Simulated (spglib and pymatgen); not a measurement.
## Sc4Ge6Rh7: a form to analyse

The cell below is in an arbitrary setting: basis, origin, orientation and order of atoms are not standard.

```cif
data_Ge6Rh7Sc4
_chemical_formula_sum 'Ge6 Rh7 Sc4'
_space_group_name_H-M_alt 'P 1'
_space_group_IT_number 1
_cell_length_a 7.04153
_cell_length_b 8.13086
_cell_length_c 7.04153
_cell_angle_alpha 54.736
_cell_angle_beta 109.471
_cell_angle_gamma 125.264
loop_
_space_group_symop_operation_xyz
  'x, y, z'
loop_
_atom_site_label
_atom_site_type_symbol
_atom_site_fract_x
_atom_site_fract_y
_atom_site_fract_z
_atom_site_occupancy
Ge1 Ge 0.37791 0.99000 0.00123 1
Ge2 Ge 0.74767 0.67488 0.00123 1
Ge3 Ge 0.37791 0.30512 0.37099 1
Ge4 Ge 0.06279 0.30512 0.68611 1
Ge5 Ge 0.06279 0.67488 0.68611 1
Ge6 Ge 0.74767 0.99000 0.37099 1
Rh1 Rh 0.56279 0.74000 0.18611 1
Rh2 Rh 0.31279 0.74000 0.43611 1
Rh3 Rh 0.56279 0.24000 0.18611 1
Rh4 Rh 0.81279 0.49000 0.43611 1
Rh5 Rh 0.81279 0.24000 0.93611 1
Rh6 Rh 0.06279 0.99000 0.68611 1
Rh7 Rh 0.31279 0.49000 0.93611 1
Sc1 Sc 0.56279 0.49000 0.68611 1
Sc2 Sc 0.56279 0.99000 0.68611 1
Sc3 Sc 0.06279 0.99000 0.18611 1
Sc4 Sc 0.06279 0.49000 0.18611 1
```

Question: What is the symmetry of this crystal? Give space group, standard cell and sites.

Answer: Cubic, point group m-3m, Pearson symbol cI34; the primitive cell holds 17 atoms. Sites, in one of the equivalent choices of origin:

Space group Im-3m (No. 229); a = b = c = 8.1309 Å, α = β = γ = 90.00°

```json
[
 {"atom": "Sc", "site": "8c", "symmetry": ".-3m", "x": "0.2500", "y": "0.2500", "z": "0.2500"},
 {"atom": "Ge", "site": "12e", "symmetry": "4m.m", "x": "0.0000", "y": "0.0000", "z": "0.3151"},
 {"atom": "Rh", "site": "12d", "symmetry": "-4m.2", "x": "0.0000", "y": "0.2500", "z": "0.5000"},
 {"atom": "Rh", "site": "2a", "symmetry": "m-3m", "x": "0.0000", "y": "0.0000", "z": "0.0000"}
]
```

The structure is the DFT-relaxed one (GGA, GGA+U or r2SCAN) of Materials Project entry mp-541558. Worked out with spglib and pymatgen to 0.01 Å.
